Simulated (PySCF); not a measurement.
Gas-phase reaction: B2O + 3 HF ⇌ BF3.H2O + BH

Computed with PySCF (xtb for GFN2) and rigid-rotor harmonic-oscillator thermochemistry at 1 bar. S°(298 K) at PBE0/def2-TZVP differs from the NASA 1993 table for B2O (+19 J/mol/K); whether the harmonic model or the table's entry is off was not settled. † marks an energy on the PBE0/def2-TZVP geometry and frequencies; other levels use their own. MP2 freezes the core. 6-31G* has spherical d functions here. All species are closed-shell singlets. B3LYP is the form with VWN-RPA correlation. Adducts (BF3.H2O) have no counterpoise correction, and HF, PBE, BLYP, B3LYP and PBE0 lack dispersion. BF3.H2O: computed as isolated molecules; such fragments, hydroxides, amides, oligomers or adducts are transient or little studied in the gas. MP2 isn't extrapolated to the basis-set limit; its ΔH°(298 K) is -396.8 kJ in def2-SVP and -337.1 kJ in def2-TZVPP. The harmonic model lacks anharmonicity and excited electronic states, which grow with temperature; levels with a mode under 35 cm⁻¹ are left out. Strong static correlation: B2O. Internal rotation in BF3.H2O is treated as a harmonic vibration of one conformer, which makes the entropy rough. Soft modes under 120 cm⁻¹ make the harmonic entropy rough for B2O.

```csv
level,"ΔE electronic, kJ","ΔH°(298 K), kJ","ΔS°(298 K), J/K","ΔG°(600 K), kJ"
B3LYP/6-31G*,-473,-460,-265,-300
B3LYP/def2-TZVP†,-345,-335,-275,-169
BLYP/def2-TZVP†,-326,-315,-275,-149
GFN2-xTB,-401,-392,-253,-239
MP2/def2-SVP†,-408,-397,-275,-231
MP2/def2-TZVPP†,-348,-337,-275,-171
PBE/def2-TZVP†,-351,-341,-275,-174
PBE0/def2-TZVP,-363,-352,-275,-186
r2SCAN/def2-TZVP†,-379,-369,-275,-203
ωB97M-V/def2-TZVP†,-352,-341,-275,-175
ωB97X-V/def2-TZVP†,-366,-355,-275,-189
```
ΔH° is lowest at B3LYP/6-31G* and highest at BLYP/def2-TZVP†. No reference value is set beside these.
